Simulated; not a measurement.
# Ba3PN (model cell, started as antiperovskite): a soft mode frozen in

Wanted: the energy along a soft mode of Ba3PN (model cell, started as antiperovskite) and the structure at the end.

Method: DFT PBEsol, scalar-relativistic, plane waves, PAW; PAW set soft_1.

Most raw output is cut from this account.

The structure was built from a prototype and need not be the compound's stable phase.

## Step 1: The structure

Symmetry: Pm-3m, No. 221, cubic system. Conventional cell: a = 5.312 Å, b = 5.312 Å, c = 5.312 Å, α = 90.00°, β = 90.00°, γ = 90.00°. P has 12 Ba at 3.76 Å nearest. Nearest to N lie 6 Ba at 2.66 Å. Ba has 2 N at 2.66 Å and 8 Ba at 3.76 Å and 4 P at 3.76 Å nearest. Farther neighbours and most contacts between anions are not listed.

## Step 2: The dispersion

The cell comes from relaxations at this level that are not shown. Stability and thermal properties need the whole zone. Linear response on a 2×2×2 q mesh gives force constants as far as a supercell of that size would.

Contents of input.yaml:

```yaml
crystal:
  lattice:
    - [5.3115276496, 0.0, 0.0]
    - [0.0, 5.3115276496, 0.0]
    - [0.0, 0.0, 5.3115276496]
  atoms:
    - { symbol: P, position: [0.0, 0.0, 0.0] }
    - { symbol: "N", position: [0.5, 0.5, 0.5] }
    - { symbol: Ba, position: [0.5, 0.5, 0.0] }
    - { symbol: Ba, position: [0.5, 0.0, 0.5] }
    - { symbol: Ba, position: [0.0, 0.5, 0.5] }
kpoints:
  mp_grid: { grid: [8, 8, 8] }
hamiltonian:
  xc: pbesol
  pseudopotentials: { kind: paw, paw: { folder: soft_1 }, xc_functional: pbe }
scf:
  occupations: { method: methfessel_paxton, width: 0.2 }
output:
  eigenvalues: true
phonons:
  method: dfpt
  qmesh: [2, 2, 2]
  temperatures: { t_max: 1000, t_step: 50 }
  qpath:
    path:
      - [[0.0, 0.0, 0.0], [0.0, 0.5, 0.0], [0.5, 0.5, 0.0], [0.0, 0.0, 0.0], [0.5, 0.5, 0.5], [0.0, 0.5, 0.0]]
      - [[0.5, 0.5, 0.5], [0.5, 0.5, 0.0]]
    npoints: 10
```

Command:

```bash
> dft run input.yaml --threads 4 --pin off --max-ram 16384MiB --backend cpu --events-out ev --progress --plain --runs-dir out
```

It took 4 min on 4 threads of Arm Neoverse V2, shared host; peak memory 1.6 GiB; 16 min of CPU time.

This step gave:

```
volume per atom                                         : 29.97 Å³
gap on the k-mesh                                       : 0 eV
sum-rule residual before enforcement                    : 3.70e-5 eV/Å²
lowest frequency on the path                            : -226.6 cm⁻¹
point group                                             : m-3m
highest frequency on the path or at a solved wavevector : 375.9 cm⁻¹
highest optical mode at the zone centre (no LO-TO term) : 124.5 cm⁻¹
lowest optical zone-centre mode                         : -226.6 cm⁻¹
lowest mode on the q mesh (acoustic modes at Γ apart)   : -226.6 cm⁻¹
```

Frequencies (cm⁻¹) solved at each irreducible wavevector; negative means imaginary. Frequencies by wavevector, by row:

| q in reciprocal lattice units | star | mode 1 | mode 2 | mode 3 | mode 4 | mode 13 | mode 14 | mode 15 |
| --- | --- | --- | --- | --- | --- | --- | --- | --- |
| 0 0 0 | 1 | -226.6 | -226.6 | -226.6 | -59.3 | 124.5 | 124.5 | 124.5 |
| 0 0 -0.5 | 3 | -118.3 | -118.3 | -31.5 | 10.2 | 113.2 | 162.1 | 353.6 |
| 0 -0.5 -0.5 | 3 | -52.8 | -30.3 | -30.3 | 25.8 | 161.9 | 351.8 | 351.8 |
| -0.5 -0.5 -0.5 | 1 | -52.7 | -52.7 | -52.7 | 33.5 | 375.9 | 375.9 | 375.9 |

Interpolated from a 2×2×2 q mesh. Phonon branches along the path, in cm⁻¹:

| point | branch 1 | branch 2 | branch 3 | branch 4 | branch 12 | branch 13 | branch 14 | branch 15 |
| --- | --- | --- | --- | --- | --- | --- | --- | --- |
| Γ | -227 | -227 | -227 | -59 | 34 | 124 | 124 | 124 |
| halfway | -179 | -179 | -49 | -49 | 120 | 120 | 138 | 196 |
| X | -118 | -118 | -32 | 10 | 113 | 113 | 162 | 354 |
| halfway | -60 | -51 | -45 | 21 | 125 | 154 | 245 | 352 |
| M | -53 | -30 | -30 | 26 | 152 | 162 | 352 | 352 |
| halfway | -123 | -55 | -40 | -38 | 119 | 143 | 220 | 224 |
| Γ | -227 | -227 | -227 | -59 | 34 | 124 | 124 | 124 |
| halfway | -55 | -41 | -41 | 26 | 152 | 243 | 243 | 246 |
| R | -53 | -53 | -53 | 34 | 179 | 376 | 376 | 376 |
| halfway | -53 | -46 | -32 | 11 | 162 | 263 | 268 | 358 |
| X | -118 | -118 | -32 | 10 | 113 | 113 | 162 | 354 |
| jump to R | -53 | -53 | -53 | 34 | 179 | 376 | 376 | 376 |
| halfway | -53 | -44 | -44 | 34 | 171 | 286 | 364 | 364 |
| M | -53 | -30 | -30 | 26 | 152 | 162 | 352 | 352 |

Symmetry leaves 4 wavevectors to solve. The lowest mode among them, the acoustic zeros apart, lies at Γ and is imaginary, 226.6i cm⁻¹, so the energy falls along it.

## Step 3: The mode frozen in, largest atomic shift 0 Å

The mode followed lies at q = (0, 0, -0.5) with frequency 118.3i cm⁻¹ and is 2-fold degenerate, one of the unstable modes though not the softest. At small amplitude the distorted cell has space group no. 11 by a symmetry search on the positions. The undistorted cell that holds it gives the zero of energy on the same k mesh.

System of this step: Ba3PN (model cell, started as antiperovskite). Symmetry: Pm-3m, No. 221, cubic system. Conventional cell: a = 5.312 Å, b = 5.312 Å, c = 5.312 Å, α = 90.00°, β = 90.00°, γ = 90.00°. Nearest to P lie 12 Ba at 3.76 Å. Nearest to N lie 6 Ba at 2.66 Å. Nearest to Ba lie 2 N at 2.66 Å and 4 P at 3.76 Å and 8 Ba at 3.76 Å. Nearest to Ba lie 2 N at 2.66 Å and 4 P at 3.76 Å and 8 Ba at 3.76 Å. Farther neighbours and most contacts between anions are not listed.

Contents of input.yaml:

```yaml
crystal:
  lattice:
    - [5.3115276496, 0.0, 0.0]
    - [0.0, 5.3115276496, 0.0]
    - [0.0, 0.0, 10.6230552991]
  atoms:
    - { symbol: P, position: [0.0, 0.0, 0.0] }
    - { symbol: P, position: [0.0, 0.0, 0.5] }
    - { symbol: "N", position: [0.5, 0.5, 0.25] }
    - { symbol: "N", position: [0.5, 0.5, 0.75] }
    - { symbol: Ba, position: [0.5, 0.5, 0.5] }
    - { symbol: Ba, position: [0.5, 0.5, 0.0] }
    - { symbol: Ba, position: [0.5, 0.0, 0.25] }
    - { symbol: Ba, position: [0.5, 0.0, 0.75] }
    - { symbol: Ba, position: [0.0, 0.5, 0.25] }
    - { symbol: Ba, position: [0.0, 0.5, 0.75] }
kpoints:
  mp_grid: { grid: [8, 8, 4] }
hamiltonian:
  xc: pbesol
  pseudopotentials: { kind: paw, paw: { folder: soft_1 }, xc_functional: pbe }
scf:
  occupations: { method: methfessel_paxton, width: 0.2 }
output:
  forces: true
  stress: true
  eigenvalues: true
```

Wall time 9.8 s (4 threads); peak memory 0.98 GiB; 38 s of CPU time.

This step gave:

- pressure: -0.009457 GPa
- energy from the undistorted cell: 0 meV/atom

The run ends at a pressure of -0.01 GPa.

## Step 4: The mode frozen in, largest atomic shift 0.14 Å

The atoms are moved along the unstable eigenvector, the largest shift by 0.14 Å, with the cell fixed.

Contents of input.yaml:

```yaml
crystal:
  lattice:
    - [5.3115276496, 0.0, 0.0]
    - [0.0, 5.3115276496, 0.0]
    - [0.0, 0.0, 10.6230552991]
  atoms:
    - { symbol: P, position: [0.0, 0.0, 0.0] }
    - { symbol: P, position: [0.0, 0.0, 0.5] }
    - { symbol: "N", position: [0.4760412063, 0.5109867194, 0.25] }
    - { symbol: "N", position: [0.5239587937, 0.4890132806, 0.75] }
    - { symbol: Ba, position: [0.5, 0.5, 0.5] }
    - { symbol: Ba, position: [0.5, 0.5, 0.0] }
    - { symbol: Ba, position: [0.504942248, -0.0003899818, 0.25] }
    - { symbol: Ba, position: [0.495057752, 0.0003899818, 0.75] }
    - { symbol: Ba, position: [0.0008504353, 0.4977336467, 0.25] }
    - { symbol: Ba, position: [-0.0008504353, 0.5022663533, 0.75] }
kpoints:
  mp_grid: { grid: [8, 8, 4] }
hamiltonian:
  xc: pbesol
  pseudopotentials: { kind: paw, paw: { folder: soft_1 }, xc_functional: pbe }
scf:
  occupations: { method: methfessel_paxton, width: 0.2 }
output:
  forces: true
  stress: true
  eigenvalues: true
  write_density: true
  write_potential: true
  elf: true
  volumetric_format: npy
```

Run time: 30 s. Hardware: 4 threads; peak memory 1.4 GiB; 2 min of CPU time.

Numbers from this step:

```
pressure                         : -0.07643 GPa
energy from the undistorted cell : -1.104 meV/atom
```

The energy, extrapolated to zero smearing, is -1.10 meV/atom against the undistorted cell.

The run ends at a pressure of -0.08 GPa, with forces up to 0.13 eV/Å.

## Step 5: Energy along the mode, all amplitudes (two of the runs are shown above)

An imaginary frequency means negative curvature, so the energy should fall and then rise again as anharmonic terms take over.

This step gave:

- depth at the lowest point sampled: 1.104 meV/atom
- largest atomic shift at that point: 0.14 Å

The energy from the parent by largest atomic shift:

| largest atomic shift (Å) | energy from the parent (meV/atom) |
| --- | --- |
| 0.000 | 0 |
| 0.040 | -0.163 |
| 0.080 | -0.568 |
| 0.140 | -1.10 |
| 0.220 | 0.051 |
| 0.320 | 7.75 |

Displacement at unit largest shift by atom:

| atom | x (Å) | y (Å) | z (Å) | size |
| --- | --- | --- | --- | --- |
| P1 | 0.00 | 0.00 | 0.00 | 0.00 |
| P2 | 0.00 | 0.00 | 0.00 | 0.00 |
| N3 | -0.91 | 0.42 | 0.00 | 1.00 |
| N4 | 0.91 | -0.42 | 0.00 | 1.00 |
| Ba5 | 0.00 | 0.00 | 0.00 | 0.00 |
| Ba6 | 0.00 | 0.00 | 0.00 | 0.00 |
| Ba7 | 0.19 | -0.01 | 0.00 | 0.19 |
| Ba8 | -0.19 | 0.01 | 0.00 | 0.19 |
| Ba9 | 0.03 | -0.09 | 0.00 | 0.09 |
| Ba10 | -0.03 | 0.09 | 0.00 | 0.09 |

The lowest of the steps tried is at 0.14 Å, 1.10 meV/atom below the parent; the bottom of the well need not coincide with a step.

## Step 6: Relaxing from the distorted cell

Starting from the lowest point found, all atoms and the cell are let go, so that strain and other modes of the same symmetry can join in.

input.yaml, as its differences from that of step 4:

```diff
@@ -27,5 +27,6 @@
   eigenvalues: true
-  write_density: true
-  write_potential: true
-  elf: true
-  volumetric_format: npy
+relax:
+  adjacent_minimum: "off"
+  f_tol: 0.002
+  max_steps: 120
+  cell: { stress_tol: 0.03 }
```

Elapsed: 5.4 min, on 4 threads; peak memory 1.5 GiB.

Relaxation path:

| step | energy less that of the first step (eV) | largest force component (eV/Å) | pressure (GPa) | volume (Å³) |
| --- | --- | --- | --- | --- |
| 1 | 0.0000 | 0.1262 | -0.08 | 299.70 |
| 2 | -0.0296 | 0.1509 | -0.07 | 298.61 |
| 3 | -0.0945 | 0.2832 | -0.03 | 296.89 |
| 4 | -0.1521 | 0.2127 | 0.03 | 295.94 |
| 5 | -0.1893 | 0.1042 | -0.16 | 296.37 |
| 6 | -0.1947 | 0.1084 | -0.06 | 295.34 |
| 7 | -0.2015 | 0.0673 | 0.06 | 295.07 |
| 8 | -0.2060 | 0.0432 | 0.02 | 295.03 |
| 9 | -0.2073 | 0.0414 | 0.03 | 294.91 |
| 10 | -0.2116 | 0.0090 | 0.01 | 295.12 |
| 11 | -0.2123 | 0.0118 | 0.00 | 295.18 |
| 12 | -0.2120 | 0.0332 | 0.04 | 295.05 |
| 13 | -0.2123 | 0.0002 | 0.00 | 295.18 |
| 14* | -0.2129 | 0.0004 | 0.00 | 295.18 |

Relaxation steps marked * repeat the geometry before them on a plane-wave basis chosen anew for their cell, so energy and pressure can jump there. Relaxation step 12 was tried and not accepted.

Forces are held to the 4 operations that the run works with; a distortion that breaks them can't arise in this run.

| cell as run | before | after | change |
| --- | --- | --- | --- |
| a (Å) | 5.312 | 5.497 | +3.5 % |
| b (Å) | 5.312 | 5.011 | -5.7 % |
| c (Å) | 10.623 | 10.716 | +0.9 % |
| volume (Å³/atom) | 29.97 | 29.52 | -1.5 % |

The atoms that moved most (Å, as changes of fractional coordinates times the final cell):

| atom | dx | dy | dz | length |
| --- | --- | --- | --- | --- |
| Ba7 | 0.652 | 0.002 | 0.000 | 0.652 |
| Ba8 | -0.652 | -0.002 | 0.000 | 0.652 |
| Ba9 | 0.271 | 0.011 | 0.000 | 0.271 |
| Ba10 | -0.271 | -0.011 | 0.000 | 0.271 |
| N3 | 0.152 | -0.055 | 0.000 | 0.162 |
| N4 | -0.152 | 0.055 | 0.000 | 0.162 |

Final coordinates:

```cif
data_structure
_symmetry_space_group_name_H-M 'P 1'
_symmetry_Int_Tables_number 1
_cell_length_a 5.4969
_cell_length_b 5.0113
_cell_length_c 10.7158
_cell_angle_alpha 90.000
_cell_angle_beta 90.000
_cell_angle_gamma 90.001
_cell_volume 295.18
loop_
_atom_site_label
_atom_site_type_symbol
_atom_site_fract_x
_atom_site_fract_y
_atom_site_fract_z
_atom_site_occupancy
P1 P 0.00000 0.00000 0.00000 1
P2 P 0.00000 0.00000 0.50000 1
N3 N 0.50372 0.49998 0.25000 1
N4 N 0.49628 0.50002 0.75000 1
Ba5 Ba 0.50000 0.50000 0.50000 1
Ba6 Ba 0.50000 0.50000 0.00000 1
Ba7 Ba 0.62351 0.99999 0.25000 1
Ba8 Ba 0.37649 0.00001 0.75000 1
Ba9 Ba 0.05011 0.49998 0.25000 1
Ba10 Ba 0.94989 0.50002 0.75000 1
```

Numbers from this step:

```
pressure        : 6.44e-4 GPa
volume per atom : 29.52 Å³
```

The distorted start has space group P2_1/m; the relaxation ends in Pmma.

## Step 7: The new phase in its own primitive cell

The relaxed structure is symmetrised, reduced to its primitive cell and relaxed tightly, as its phonons need.

input.yaml, the sections that differ from step 6:

```yaml
crystal:
  lattice:
    - [10.7158161853, 0.0, 0.0]
    - [0.0, 5.0112707349, 0.0]
    - [0.0, 0.0, 5.4968988116]
  atoms:
    - { symbol: P, position: [0.0, 0.0, 0.0] }
    - { symbol: P, position: [0.5, 0.0, 0.0] }
    - { symbol: "N", position: [0.75, 0.5, 0.4962796811] }
    - { symbol: "N", position: [0.25, 0.5, 0.5037203189] }
    - { symbol: Ba, position: [0.5, 0.5, 0.5] }
    - { symbol: Ba, position: [0.0, 0.5, 0.5] }
    - { symbol: Ba, position: [0.75, 0.0, 0.3764906439] }
    - { symbol: Ba, position: [0.25, 0.0, 0.6235093561] }
    - { symbol: Ba, position: [0.75, 0.5, 0.9498861926] }
    - { symbol: Ba, position: [0.25, 0.5, 0.0501138074] }
kpoints:
  mp_grid: { grid: [4, 8, 8] }
relax:
  adjacent_minimum: "off"
  f_tol: 0.001
  max_steps: 60
  cell: { stress_tol: 0.01 }
# hamiltonian, scf, output: as in step 6
```

Run time: 1.8 min. Hardware: 4 threads; peak memory 1.3 GiB; 7 min of CPU time.

Little changed from the start: no atom moved by 0.005 Å and no cell edge by 0.1 %.

This step gave:

- pressure: -4.92e-4 GPa

The largest force component left is 0.18 meV/Å and the pressure is 0.000 GPa, within the tolerances set. The cell now holds 29.52 Å³/atom.

## Step 8: Modes of the new phase, k-mesh 4×8×8

A relaxed structure may still be a saddle point, so its zone-centre modes are computed. No field response is asked, since the mesh shows no gap.

input.yaml, the sections that differ from step 7:

```yaml
crystal:
  lattice:
    - [10.717242077, 0.0, 0.0]
    - [0.0, 5.0068020255, 0.0]
    - [0.0, 0.0, 5.5009079354]
  atoms:
    - { symbol: P, position: [0.0, 0.0, 0.0] }
    - { symbol: P, position: [0.5, 0.0, 0.0] }
    - { symbol: "N", position: [0.75, 0.5, 0.4963091977] }
    - { symbol: "N", position: [0.25, 0.5, 0.5036908023] }
    - { symbol: Ba, position: [0.5, 0.5, 0.5] }
    - { symbol: Ba, position: [0.0, 0.5, 0.5] }
    - { symbol: Ba, position: [0.75, 0.0, 0.3758789227] }
    - { symbol: Ba, position: [0.25, 0.0, 0.6241210773] }
    - { symbol: Ba, position: [0.75, 0.5, 0.9495086246] }
    - { symbol: Ba, position: [0.25, 0.5, 0.0504913754] }
output:
  eigenvalues: true
phonons:
  method: dfpt
# kpoints, hamiltonian, scf: as in step 7
# relax: removed
```

Elapsed: 11 min, on 4 threads; peak memory 4.9 GiB.

Numbers from this step:

| Item | Value |
| --- | --- |
| sum-rule residual before enforcement | 3.29e-5 eV/Å² |
| point group | mmm |
| highest optical mode at the zone centre (no LO-TO term) | 359.1 cm⁻¹ |
| lowest optical zone-centre mode | -119.6 cm⁻¹ |

Patterns of degenerate modes are one choice out of their space. Modes at Γ, with each element's share of the kinetic energy (negative means imaginary):

| mode | frequency (cm⁻¹) | symmetry | P % | N % | Ba % |
| --- | --- | --- | --- | --- | --- |
| 1 | -119.6 | B3u | 14 | 75 | 11 |
| 2 | -59.6 | B2u | 3 | 10 | 87 |
| 3 | -50.6 | B1u | 14 | 5 | 81 |
| 4 | -40.6 | B3u | 10 | 0 | 90 |
| 5 | 0.0 | acoustic | 7 | 3 | 90 |
| 6 | 0.0 | acoustic | 7 | 3 | 90 |
| 7 | 0.0 | acoustic | 7 | 3 | 90 |
| 8 | 19.1 | Au | 2 | 0 | 98 |
| 9 | 25.5 | B3g | 0 | 2 | 98 |
| 10 | 43.5 | B2g | 0 | 0 | 100 |
| 11 | 47.6 | B3u | 3 | 1 | 96 |
| 12 | 47.7 | Ag | 0 | 3 | 97 |
| 13 | 54.8 | B2u | 76 | 0 | 24 |
| 14 | 66.9 | B3u | 73 | 20 | 7 |
| 15 | 75.0 | B1u | 69 | 0 | 31 |
| 16 | 85.0 | B2g | 0 | 1 | 99 |
| 17 | 86.6 | Au | 98 | 0 | 2 |
| 18 | 103.9 | B2u | 14 | 17 | 69 |
| 19 | 109.3 | B3g | 0 | 5 | 95 |
| 20 | 112.2 | B1u | 13 | 0 | 87 |
| 21 | 121.5 | B3u | 6 | 1 | 93 |
| 22 | 125.1 | Ag | 0 | 0 | 100 |
| 23 | 133.3 | B3u | 87 | 0 | 13 |
| 24 | 134.8 | B1u | 13 | 1 | 86 |
| 25 | 184.9 | B2u | 0 | 69 | 31 |
| 26 | 191.4 | B1u | 82 | 0 | 18 |
| 27 | 237.3 | B3g | 0 | 93 | 7 |
| 28 | 253.6 | B1u | 1 | 91 | 7 |
| 29 | 294.2 | Ag | 0 | 97 | 3 |
| 30 | 359.1 | B2g | 0 | 99 | 1 |

Displacements in mode 1 (-119.6 cm⁻¹), the largest set to 1:
```
P1   0.18  0.00  0.23
P2   0.18  0.00 -0.23
N3   1.00  0.00  0.00
N4   1.00  0.00  0.00
Ba5  0.00  0.00  0.02
Ba6  0.00  0.00 -0.02
Ba7 -0.03  0.00  0.00
Ba8 -0.03  0.00  0.00
Ba9 -0.12  0.00  0.00
Ba10-0.12  0.00  0.00
```

Displacements in mode 25 (184.9 cm⁻¹), the largest set to 1:
```
P1   0.00  0.01  0.00
P2   0.00  0.01  0.00
N3   0.00  1.00  0.00
N4   0.00  1.00  0.00
Ba5  0.00  0.09  0.00
Ba6  0.00  0.09  0.00
Ba7  0.00 -0.19  0.00
Ba8  0.00 -0.19  0.00
Ba9  0.00  0.00  0.00
Ba10 0.00  0.00  0.00
```

Before it was imposed, the acoustic sum rule was missed by 3.3e-5 eV/Å². Small misses are needed for a sound result but don't prove that mesh and cutoff are converged. The lowest optical mode is imaginary, 119.6i cm⁻¹, so the energy falls along it.

## Step 9: The phases reached

The phases reached along the modes that were followed are set side by side.

Energies are those of the first relaxation, on the mesh of the frozen mode; space group, volume and gap are those of the last relaxation. Phases, by row:

| mode frozen in | space group | energy from parent (meV/atom) | volume (Å³/atom) | gap on mesh (eV) | lowest zone-centre optical mode (cm⁻¹) | largest shift (Å) |
| --- | --- | --- | --- | --- | --- | --- |
| parent | Pm-3m | 0 | 29.97 | 0 | – | – |
| q = (0, 0, 0), 227i cm⁻¹ | P4mm | -26.5 | 30.51 | 0.664 | -45.6 | 0.43 |
| q = (0, 0, 0), 227i cm⁻¹ | R3m | -24.9 | 29.76 | 0.936 | -41.2 | 0.28 |
| q = (0, 0, 0), 227i cm⁻¹ | Amm2 | -26.09 | 29.76 | 0.505 | -28.1 | 0.296 |
| q = (0, 0, -0.5), 118i cm⁻¹ | Cmcm | -14.77 | 29.68 | 0 | -167.4 | 0.464 |
| q = (0, 0, -0.5), 118i cm⁻¹ | Pmma | -22.33 | 29.52 | 0 | -119.6 | 0.679 |
| q = (0, 0, -0.5), 118i cm⁻¹ | Pmma | -22.33 | 29.52 | 0 | -119.6 | 0.679 |

## Step 10: Results

* unstable mode of the parent: q = (0, 0, -0.5), 118i cm⁻¹
* depth at the lowest point sampled: 1.10 meV/atom
* largest atomic shift at that point: 0.14 Å
* space group reached (within 0.01 Å): Pmma
* energy gained over the parent (first relaxation, on the mesh of the frozen mode): 22.3 meV/atom
* volume per atom, phase reached: 29.5 Å³
* lowest optical zone-centre mode, phase reached: -120 cm⁻¹
* highest optical mode at the zone centre (no LO-TO term), phase reached: 359 cm⁻¹

In words: From this start the structure relaxes into Pmma, 22.3 meV/atom below the parent. At the parent's cell the well is 1.104 meV/atom deep on the steps tried, with its lowest point at a shift of 0.14 Å. Relaxing atoms and cell changes the gain by +21.22 meV/atom against the lowest step (energies at zero smearing). Most of the total comes from this relaxation. The frozen pattern makes up only 2 % of the final shifts of the atoms, so other modes or strain give most of the change. The new phase still has an imaginary mode at the zone centre of its cell, so it is a saddle point on the way to a lower structure. Of the 6 patterns followed to their end from this parent, this one ends 4.18 meV/atom above the lowest, P4mm. Each path keeps the symmetry of its pattern, so a lower phase may lie along a pattern not tried. With no gap, or one that is small against the smearing, the frequencies hang on the k mesh and the smearing, most of all near Kohn anomalies. Spin-orbit coupling is left out, which can matter for the heavy elements here. The PAW files were made for PBE and serve the other functionals too. The starting cell was built on a prototype and not taken from a measurement, so the phase need not exist.

[Logs are printed without paths, hosts, clocks, repeated set-up lines and the standing remarks that a program may print on its own settings, such as how far it seeks lower states.]

[Hosts, paths, dates, database ids (printed as entryN), source tags and the programs' standing remarks are cut or masked in the printed files.]
